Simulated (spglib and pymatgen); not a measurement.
Simulated powder pattern, Cu Kα, λ = 1.54184 Å (kinematic, ideal powder, no thermal factors, no anomalous dispersion; the 14 strongest lines at most, above 1 %, up to 2θ = 90°):

```tsv
2θ (°)	I/Imax (%)
22.17	13
25.69	20
30.63	68
31.53	88
31.57	100
40.35	23
45.22	26
48.42	12
48.48	19
52.79	12
56.17	16
58.93	17
62.17	13
62.80	25
```

Task: To which candidate does the pattern belong?
A. La5ZnPb3, P6₃/mcm (No. 193), a = b = 9.8300 Å, c = 6.9362 Å, α = β = 90.00°, γ = 120.00°
B. YbZnPb, P6₃mc (No. 186), a = b = 4.7557 Å, c = 7.5782 Å, α = β = 90.00°, γ = 120.00°
C. La5CuPb3, P6₃/mcm (No. 193), a = b = 9.7547 Å, c = 7.1341 Å, α = β = 90.00°, γ = 120.00°

Result: A, La5ZnPb3, P6₃/mcm (No. 193), a = b = 9.8300 Å, c = 6.9362 Å, α = β = 90.00°, γ = 120.00°

Other candidates: YbZnPb, DFT-relaxed, Materials Project mp-1077097; La5CuPb3, DFT-relaxed, Materials Project mp-1188578.

Coordinates from mp-1188901 of the Materials Project (computed, not measured). Worked out with spglib and pymatgen to 0.01 Å.
